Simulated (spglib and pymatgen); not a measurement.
Film: MoPRu, Pnma (No. 62), a = 6.0075 Å, b = 3.8747 Å, c = 6.9392 Å, α = β = γ = 90.00°.

Substrate: CaF2, Fm-3m (No. 225), a = b = c = 5.5160 Å, α = β = γ = 90.00°; face (111).

Task: Find a small coincidence cell for low-index faces of MoPRu on CaF2 (111), and its misfit.

Result: One answer among several that fit: lattice matching after Zur and McGill, cells up to 250 Å², about 3 % in length and 1 % in angle, strain as put on the film; geometry alone, chemistry at the interface ignored.

| film face | film meshes | substrate meshes | area (Å²) | side 1 (Å) | side 2 (Å) | angle (°) | strain 1 (%) | strain 2 (%) |
|---|---|---|---|---|---|---|---|---|
| (100) | 1 | 2 | 26.4 | 3.90 | 6.76 | 90.0 | +0.7 | -2.6 |
| (010) | 2 | 6 | 79.1 | 6.76 | 11.70 | 90.0 | -2.6 | -2.6 |
| (001) | 8 | 14 | 184.5 | 3.90 | 47.29 | 90.0 | +0.7 | -1.6 |
| (110) | 5 | 18 | 237.2 | 6.76 | 35.10 | 90.0 | -2.6 | -1.8 |

CaF2: The structure is the DFT-relaxed one (GGA, GGA+U or r2SCAN) of Materials Project entry mp-2741.

Coordinates from mp-22451 of the Materials Project (computed, not measured). Worked out with spglib and pymatgen to 0.01 Å.
